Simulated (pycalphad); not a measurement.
CALPHAD calculation (pycalphad, COST 507 light-alloy database (1999)), 1 atm. No gas phase is included, though pure Zn would boil below 1177 °C. The database dates from 1999; later assessments differ in places, in temperatures and in the compounds included. Diffusion is slow at the low end, where real alloys seldom reach equilibrium.

Molar enthalpy of Cu-7.7Zn (at.%) in equilibrium (SER reference):

```tsv
T (°C)	H (kJ/mol)	phases
1177	42.95	LIQUID
1117	41.07	LIQUID
1077	39.81	LIQUID
1057	39.19	LIQUID
1037	25.86	FCC_A1
1017	25.27	FCC_A1
997	24.67	FCC_A1
937	22.90	FCC_A1
877	21.14	FCC_A1
817	19.38	FCC_A1
757	17.65	FCC_A1
697	15.92	FCC_A1
637	14.21	FCC_A1
577	12.51	FCC_A1
517	10.83	FCC_A1
457	9.16	FCC_A1
397	7.52	FCC_A1
337	5.89	FCC_A1
277	4.28	FCC_A1
217	2.70	FCC_A1
157	1.14	FCC_A1
97	-0.39	FCC_A1
```

Cooling from 1057 °C to 1037 °C, across the freezing range, releases 13.3 kJ/mol, or 209 J/g. The slope is 31 J/(mol K) in the liquid and 30 J/(mol K) just below the solidus, where it includes any heat of precipitation. Liquidus 1056 °C, solidus 1046 °C. Changes were sought between steps of 20 K, so a narrower field can be missed.

FCC_A1 is fcc.
